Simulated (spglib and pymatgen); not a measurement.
Space group Pnma (No. 62); a = 13.7592 Å, b = 7.5392 Å, c = 7.4782 Å, α = 90.00°, β = 90.00°, γ = 90.00°

```tsv
atom	site	symmetry	x	y	z
Na	4c	.m.	0.3457	0.2500	0.0468
Fe	4c	.m.	0.1016	0.2500	0.3000
Br	4c	.m.	0.0517	0.2500	0.5996
Br	8d	1	0.2005	0.0016	0.2381
Br	4c	.m.	0.4634	0.2500	0.3790
```

Q: List the strongest reflections for Cu Kα radiation (λ = 1.54184 Å).

A: Simulated powder pattern, Cu Kα, λ = 1.54184 Å (kinematic, ideal powder, no thermal factors, no anomalous dispersion; the 30 strongest lines at most, above 1 %, up to 2θ = 90°):

| 2θ (°) | I/Imax (%) | hkl |
|---|---|---|
| 16.70 | 23 | (011) |
| 17.45 | 8.7 | (210) |
| 17.52 | 29 | (201) |
| 23.80 | 22 | (002) |
| 25.67 | 32 | (311) |
| 26.97 | 100 | (220) |
| 27.14 | 23 | (202) |
| 27.40 | 34 | (112) |
| 28.56 | 48 | (401) |
| 29.54 | 21 | (221) |
| 33.12 | 25 | (312) |
| 33.76 | 19 | (022) |
| 36.27 | 19 | (222) |
| 36.79 | 22 | (511) |
| 37.38 | 10 | (421) |
| 38.41 | 23 | (203) |
| 43.90 | 9.1 | (132) |
| 47.91 | 8.8 | (332) |
| 48.00 | 42 | (621) |
| 48.29 | 21 | (040) |
| 50.59 | 14 | (204) |
| 50.69 | 8.7 | (531) |
| 51.35 | 33 | (423) |
| 54.36 | 11 | (603) |
| 54.77 | 9.4 | (801) |
| 54.81 | 13 | (024) |
| 57.06 | 13 | (441) |
| 63.32 | 10 | (243) |
| 72.53 | 9.3 | (244)+(903) |
| 75.64 | 8.7 | (643) |

The structure is the DFT-relaxed one (GGA, GGA+U or r2SCAN) of Materials Project entry mp-1210192. By spglib and pymatgen, symprec 0.01 Å.
